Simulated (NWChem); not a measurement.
# C₂H₆O₂Si; SMILES C=CO[SiH2]O

```xyz
11

C      0.3405    -2.7644    -0.0477
C     -0.2228    -1.5785     0.1797
O     -0.0223    -0.5011    -0.6102
Si    -0.4745     1.0836    -0.3217
O      0.7898     2.0112     0.1995
H      1.0094    -2.9172    -0.8972
H      0.1281    -3.6008     0.6189
H     -0.9017    -1.4225     1.0316
H     -1.5725     1.0277     0.6920
H     -0.8880     1.6670    -1.6146
H      1.1863     1.8062     1.0511
```
Atoms are numbered in this order, from 1.

Results from NWChem. Pople sets run with spherical d functions. Geometry: optimised at PBE0/def2-SVP. B3LYP is NWChem's, with the RPA form of VWN correlation. Level: B3LYP/6-31G* with SMD (1 M gas to 1 M solution), gas-phase geometry. Reactions with the solvent are ignored.

```
solvent        dielectric constant  solvation free energy (kcal/mol)  cavity-dispersion-structure term (kcal/mol)  dipole in solution (D)
-------------  -------------------  --------------------------------  -------------------------------------------  ----------------------
water                         78.4                              -4.1                                          4.4                    2.71
diethyl ether                 4.24                              -4.7                                         -1.0                    2.36
2-propanol                    19.3                              -6.2                                          1.3                    2.64
ethanol                       24.9                              -6.2                                          1.7                    2.66
```
